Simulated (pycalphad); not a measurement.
Source of the numbers: pycalphad with the COST 507 light-alloy database (1999); pressure 1 atm. The data set is of 1999 and partly superseded. The system is extrapolated from its subsystems; higher-order compounds may be missing. Phase fractions are per mole of atoms.

### Question
Give the equilibrium state of Al-11.28Mg-6.62Fe-0.13Cu (at.%) at 850 K.

### Answer
```
T = 850.00 K, P = 101325 Pa, N = 1 mol of atoms
G = -42238 J/mol, H = 13279 J/mol, S = 65.31 J/(mol K)  (SER reference)
chemical potentials (J/mol): Al -33352, Mg -52147, Fe -133992, Cu -113508
phase             fraction      x(Al)      x(Mg)      x(Fe)      x(Cu)
LIQUID              0.6488     0.8302     0.1676   0.000249     0.0020
AL13FE4             0.2788     0.7631       none     0.2369       none
FCC_A1              0.0724     0.9435     0.0563   6.06e-05   0.000199
```

### Question
Give the equilibrium state of Al-11.28Mg-6.62Fe-0.13Cu (at.%) at 1050 K.

### Answer
```
T = 1050.00 K, P = 101325 Pa, N = 1 mol of atoms
G = -56198 J/mol, H = 20876 J/mol, S = 73.40 J/(mol K)  (SER reference)
chemical potentials (J/mol): Al -48032, Mg -69194, Fe -133527, Cu -139267
phase             fraction      x(Al)      x(Mg)      x(Fe)      x(Cu)
LIQUID              0.7394     0.8404     0.1526     0.0053     0.0018
AL13FE4             0.2606     0.7609       none     0.2391       none
```

Database names, with the compositions (at.%) that they take in these runs: AL13FE4: Al 76 Fe 24. FCC_A1 is fcc. An entry "none" or "no" means that the model of the phase leaves that element out.
